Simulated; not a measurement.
A run for the program: R-PBE0/def2-TZVPPD on CHN (SMILES C#N). Files ending in .json are basis or fitting sets from the Basis Set Exchange.

Input for the program:
```yaml
crystal:
  periodic: [false, false, false]
  atoms:
    - {symbol: C, position_ang: [0.67961374, 0.21391318, -0.39599654]}
    - {symbol: N, position_ang: [1.23491063, 0.01474633, 0.58633894]}
    - {symbol: H, position_ang: [0.16018253, 0.39957832, -1.30911524]}
basis:
  gaussian:
    orbitals: def2-TZVPPD.json
hamiltonian:
  xc: {name: PBE0}
scf: {lower_state_search: off}
```

Output:

```
Functional definition: PBE0
[...]
these checks for a lower state are left out or cut short: stability, starts, cluster_reference, orbital_swaps, neighbouring_geometries, increment
integrals: 0.01 GiB planned
412 factors; their error is unknown
mean field: 0.17 GiB planned
mean field evaluation 1: about -2536.8168 eV, gradient 4.0e1 eV
mean field evaluation 2: about -2531.2624 eV, gradient 6.3e1 eV
mean field evaluation 4: about -2540.0638 eV, gradient 1.6e0 eV
mean field evaluation 8: about -2540.0741 eV, gradient 1.7e-2 eV
mean field -2540.07405521 eV, -93.3459998051 hartree, gradient 4.7e-6 eV, S^2 0.000000; 0 other end points of the search recorded, 0 dependent functions left out
reference -2540.07407657 eV, -93.3460005899 hartree; 7, 7 occupied and 84, 84 virtual orbitals, 412 factors
Total energy: -2540.07407657 eV, -93.3460005899 hartree
Checks for a lower state left out: stability, starts, cluster_reference, orbital_swaps, neighbouring_geometries, increment
```

Self-consistency was reached.

Cost: roughly 0.8 core-seconds.
